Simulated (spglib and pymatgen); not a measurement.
This cell was written in a non-standard basis with a shifted origin.

```xyz
10
Lattice="-3.8846 4.2277 -5.2344 -1.7930 7.4986 0.9588 2.2145 7.4383 -0.3628" Properties=species:S:1:pos:R:3 pbc="T T T"
Al     0.3133    13.0971     0.4637
Al    -3.5402     5.1870    -4.1222
Al    -2.7362    11.4918    -1.9721
Al    -0.4907     6.7922    -1.6864
Ge    -0.9992    10.3444    -3.3907
Ge    -0.1641     4.5114    -0.5921
Ge    -3.0628    13.7727    -3.0665
Ge    -2.2277     7.9397    -0.2678
Tm    -0.0887     9.9447    -0.6113
Tm    -3.1382     8.3394    -3.0472
```

Task: What is the symmetry of this crystal? Give space group, standard cell and sites.

Result: Trigonal, point group -3m, Pearson symbol hP5; the primitive cell holds 5 atoms. Sites, in one of the equivalent choices of origin:

Space group P-3m1 (No. 164); a = 4.2202 Å, b = 4.2202 Å, c = 6.5233 Å, α = 90.00°, β = 90.00°, γ = 120.00°

| atom | site | symmetry | x | y | z |
|---|---|---|---|---|---|
| Tm | 1a | -3m. | 0.0000 | 0.0000 | 0.0000 |
| Al | 2d | 3m. | 0.6667 | 0.3333 | 0.3535 |
| Ge | 2d | 3m. | 0.3333 | 0.6667 | 0.2554 |

Coordinates from mp-1206602 of the Materials Project (computed, not measured). By spglib and pymatgen, symprec 0.01 Å.
